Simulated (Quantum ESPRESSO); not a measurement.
Quantum ESPRESSO run on Ni₃Fe (P4mm, 4 atoms in the cell): self-consistent single point.

Method: PBE, PSlibrary PAW (PBE, semicore) pseudopotentials (plane waves; Quantum ESPRESSO).

The change in words: lattice scaled by 0.98; ecutwfc: 55 Ry → 72 Ry; ecutrho: 330 Ry → 504 Ry; pseudopotentials: {Fe: Fe.pbe-n-kjpaw_psl.1.0.0.UPF, Ni: Ni.pbe-n-kjpaw_psl.1.0.0.UPF} → {Fe: Fe.pbe-spn-kjpaw_psl.1.0.0.UPF, Ni: Ni.pbe-spn-kjpaw_psl.1.0.0.UPF}. Reference geometry:
```
CELL_PARAMETERS angstrom
      3.53935     0.00000     0.00000
      0.00000     3.53935     0.00000
      0.00000     0.00000     3.53935
ATOMIC_POSITIONS crystal
  Fe 0.00000 0.00000 0.01413
  Ni 0.00000 0.50000 0.50000
  Ni 0.50000 0.00000 0.50000
  Ni 0.50000 0.50000 0.00000
```
Moments meant for the start (each program seeds them in its own way; μB, in the order of the atoms Fe Ni Ni Ni): 3.0 0.5 0.5 0.5.

Reference input (self-consistent single point, DFT, PBE, plane waves, PSlibrary PAW (PBE) pseudopotentials): ecutwfc = 55 Ry; ecutrho = 330 Ry; occupations = smearing; smearing = gaussian; degauss = 0.0073499 Ry; nspin = 2; potentials = {Fe: Fe.pbe-n-kjpaw_psl.1.0.0.UPF, Ni: Ni.pbe-n-kjpaw_psl.1.0.0.UPF}; K_POINTS = automatic 3 3 3 0 0 0; conv_thr = 1e-10 Ry; mixing_beta = 0.3. This run's input differs from it in these lines:

```diff
@@ -11,3 +11,3 @@
    ibrav = 6
-   celldm(1) = 6.6884021592
+   celldm(1) = 6.5546341160
    celldm(3) = 1.000000000000
@@ -15,4 +15,4 @@
    ntyp = 2
-   ecutwfc = 55
-   ecutrho = 330
+   ecutwfc = 72
+   ecutrho = 504
    occupations = 'smearing'
@@ -21,4 +21,4 @@
    nspin = 2
-   starting_magnetization(1) = 0.375
-   starting_magnetization(2) = 0.050
+   starting_magnetization(1) = 0.188
+   starting_magnetization(2) = 0.028
 /
@@ -29,4 +29,4 @@
 ATOMIC_SPECIES
-Fe    55.8450  Fe.pbe-n-kjpaw_psl.1.0.0.UPF
-Ni    58.6934  Ni.pbe-n-kjpaw_psl.1.0.0.UPF
+Fe    55.8450  Fe.pbe-spn-kjpaw_psl.1.0.0.UPF
+Ni    58.6934  Ni.pbe-spn-kjpaw_psl.1.0.0.UPF
 ATOMIC_POSITIONS {crystal}
```

The program printed (abridged):

```
     Self-consistent Calculation

     iteration #  1     ecut=    72.00 Ry     beta= 0.30

---- Real-time Memory Report at c_bands before calling an iterative solver
           222 MiB given to the printing process from OS
            74 MiB allocation reported by mallinfo(arena+hblkhd)
------------------

     negative rho (up, down):  1.345E-01 5.356E-02

     total energy              =   -1616.61329984 Ry
     estimated scf accuracy    <      37.92029857 Ry

     total magnetization       =     4.27 Bohr mag/cell
     absolute magnetization    =    16.61 Bohr mag/cell

     iteration #  2     ecut=    72.00 Ry     beta= 0.30

   [... lines left out ...]
     absolute magnetization    =     7.88 Bohr mag/cell

     iteration #100     ecut=    72.00 Ry     beta= 0.30

---- Real-time Memory Report at c_bands before calling an iterative solver
           294 MiB given to the printing process from OS
           111 MiB allocation reported by mallinfo(arena+hblkhd)
------------------

     negative rho (up, down):  1.449E-01 6.785E-02

     total energy              =   -1616.71975114 Ry
     estimated scf accuracy    <       0.00004256 Ry

     total magnetization       =     4.44 Bohr mag/cell
     absolute magnetization    =     7.87 Bohr mag/cell
     End of self-consistent calculation

     convergence NOT achieved after 100 iterations: stopping

   JOB DONE.
```

The run ended unconverged after 100 iterations. 

The starting cell has typed, rounded lattice constants, without a prior relaxation at this level. Its lattice was rescaled by up to half a per cent. One atom was moved a little off its site on purpose. For this run, on top of that: lattice scaled by 0.98.

Cost on one core of a shared machine: roughly 8 min.
